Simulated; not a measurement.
DFT, PBE, plane waves, the program's default PAW files: CoPO4 (from the phase in space group 9, mp-849770) (O8P2Co2), 12 atoms, spin-polarised from a ferromagnetic start (3 μB on Co). Basis and mesh were picked for this test and aren't claimed converged.

cell: 4.97, 4.97, 8.76 Å; 105.5, 105.5, 63.4°
task: single point
k mesh: 6×6×4
hamiltonian.xc: pbe
kind of files: paw
scf.occupations.method: fermi_dirac
scf.occupations.width: 0.05 eV
output.forces: true
magnetization.spin_polarized: true
binding of workers (--pin): off
k-point pools (--kpoint-pools): 1
memory maximum (--max-ram): 8GiB
accuracy: medium (default)
basis.precision: auto (default)
basis.xc_grid: 2 (default)
scf.eigensolver.kind: auto (default)
scf.mixing.algorithm: auto (default)
scf.mixing.preconditioner: auto (default)
scf.convergence.dr2_threshold: 1e-07 (default)
scf.lower_state_search: light (default)
k-points after symmetry (for each spin): 47
bands at the start: 61
electrons: 92
plane waves at Γ: 3591
cutoff (eV): 420
FFT grid: 36×36×60
symmetry operations: 2

One run each. The counts of a restarted run leave out the earlier run.

All on 4 threads. Base settings, kept where nothing else is said: earlier_run = none (default) (scf.initial_density.chi_scale, scf.initial_density.normalization, checkpoint.read, checkpoint.density_extrapolation not set). The settings tried:
- checkpoint.read = first.ck, earlier_run = first_atom_moved_ang=0.1 orbitals_saved=false, checkpoint.density_extrapolation = follow_atoms
- checkpoint.read = first.ck, earlier_run = first_atom_moved_ang=0.1 orbitals_saved=false, checkpoint.density_extrapolation = none
- checkpoint.read = first.ck, earlier_run = first_atom_moved_ang=0.03 orbitals_saved=true, checkpoint.density_extrapolation = none
- scf.initial_density.chi_scale = 0, scf.initial_density.normalization = cell
- checkpoint.read = first.ck, earlier_run = first_atom_moved_ang=0 orbitals_saved=false scf.convergence.dr2_threshold=0.001
- checkpoint.read = first.ck, earlier_run = first_atom_moved_ang=0.1 orbitals_saved=false
- checkpoint.read = first.ck, earlier_run = first_atom_moved_ang=0.3 orbitals_saved=false
- checkpoint.read = first.ck, earlier_run = first_atom_moved_ang=0.03 orbitals_saved=false
- scf.initial_density.chi_scale = 0.1
- the base settings
- checkpoint.read = first.ck, earlier_run = first_atom_moved_ang=0 orbitals_saved=false hamiltonian.xc=lda

Question: Name the extremes by SCF iterations (all cycles of the run, searches included): fewest, most, and any that don't converge.

Answer: Fewest SCF iterations (all cycles of the run, searches included): checkpoint.read = first.ck, earlier_run = first_atom_moved_ang=0 orbitals_saved=false scf.convergence.dr2_threshold=0.001 (8). Most among those that reach the base run's result: scf.initial_density.chi_scale = 0, scf.initial_density.normalization = cell (16); scf.initial_density.chi_scale = 0.1 (16); the base settings (16); checkpoint.read = first.ck, earlier_run = first_atom_moved_ang=0 orbitals_saved=false hamiltonian.xc=lda (13). All converged. Converged, but to another result than the base run: checkpoint.read = first.ck, earlier_run = first_atom_moved_ang=0.03 orbitals_saved=false (off by energy 4.2 meV/atom, forces (largest component) 75 meV/Å, magnetization 0.67 μB/atom, absolute magnetization 0.033 μB/atom; the energy is the lower one); checkpoint.read = first.ck, earlier_run = first_atom_moved_ang=0.1 orbitals_saved=false (off by energy 4.2 meV/atom, forces (largest component) 75 meV/Å, magnetization 0.67 μB/atom, absolute magnetization 0.033 μB/atom; the energy is the lower one); checkpoint.read = first.ck, earlier_run = first_atom_moved_ang=0.3 orbitals_saved=false (off by energy 4.2 meV/atom, forces (largest component) 75 meV/Å, magnetization 0.67 μB/atom, absolute magnetization 0.033 μB/atom; the energy is the lower one); checkpoint.read = first.ck, earlier_run = first_atom_moved_ang=0.1 orbitals_saved=false, checkpoint.density_extrapolation = none (off by energy 4.2 meV/atom, forces (largest component) 75 meV/Å, magnetization 0.67 μB/atom, absolute magnetization 0.033 μB/atom; the energy is the lower one); checkpoint.read = first.ck, earlier_run = first_atom_moved_ang=0.03 orbitals_saved=true, checkpoint.density_extrapolation = none (off by energy 4.2 meV/atom, forces (largest component) 75 meV/Å, magnetization 0.67 μB/atom, absolute magnetization 0.033 μB/atom; the energy is the lower one); checkpoint.read = first.ck, earlier_run = first_atom_moved_ang=0.1 orbitals_saved=false, checkpoint.density_extrapolation = follow_atoms (off by energy 4.2 meV/atom, forces (largest component) 75 meV/Å, magnetization 0.67 μB/atom, absolute magnetization 0.033 μB/atom; the energy is the lower one).

```json
[
 {"setting": "checkpoint.read = first.ck, earlier_run = first_atom_moved_ang=0 orbitals_saved=false scf.convergence.dr2_threshold=0.001", "SCF iterations (all cycles of the run, searches included)": "8", "applications of H to a band": "134019", "end": "converged"},
 {"setting": "checkpoint.read = first.ck, earlier_run = first_atom_moved_ang=0 orbitals_saved=false hamiltonian.xc=lda", "SCF iterations (all cycles of the run, searches included)": "13", "applications of H to a band": "176080", "end": "converged"},
 {"setting": "the base settings", "SCF iterations (all cycles of the run, searches included)": "16", "applications of H to a band": "199176", "end": "converged"},
 {"setting": "scf.initial_density.chi_scale = 0.1", "SCF iterations (all cycles of the run, searches included)": "16", "applications of H to a band": "199176", "end": "converged"},
 {"setting": "scf.initial_density.chi_scale = 0, scf.initial_density.normalization = cell", "SCF iterations (all cycles of the run, searches included)": "16", "applications of H to a band": "200785", "end": "converged"},
 {"setting": "checkpoint.read = first.ck, earlier_run = first_atom_moved_ang=0.1 orbitals_saved=false, checkpoint.density_extrapolation = follow_atoms", "SCF iterations (all cycles of the run, searches included)": "16", "applications of H to a band": "260921", "end": "other result"},
 {"setting": "checkpoint.read = first.ck, earlier_run = first_atom_moved_ang=0.03 orbitals_saved=false", "SCF iterations (all cycles of the run, searches included)": "18", "applications of H to a band": "391120", "end": "other result"},
 {"setting": "checkpoint.read = first.ck, earlier_run = first_atom_moved_ang=0.1 orbitals_saved=false", "SCF iterations (all cycles of the run, searches included)": "18", "applications of H to a band": "271361", "end": "other result"},
 {"setting": "checkpoint.read = first.ck, earlier_run = first_atom_moved_ang=0.03 orbitals_saved=true, checkpoint.density_extrapolation = none", "SCF iterations (all cycles of the run, searches included)": "22", "applications of H to a band": "289459", "end": "other result"},
 {"setting": "checkpoint.read = first.ck, earlier_run = first_atom_moved_ang=0.3 orbitals_saved=false", "SCF iterations (all cycles of the run, searches included)": "23", "applications of H to a band": "423104", "end": "other result"},
 {"setting": "checkpoint.read = first.ck, earlier_run = first_atom_moved_ang=0.1 orbitals_saved=false, checkpoint.density_extrapolation = none", "SCF iterations (all cycles of the run, searches included)": "25", "applications of H to a band": "384635", "end": "other result"}
]
```

3 planned settings were not run, for want of time.

Keys are those of the program.
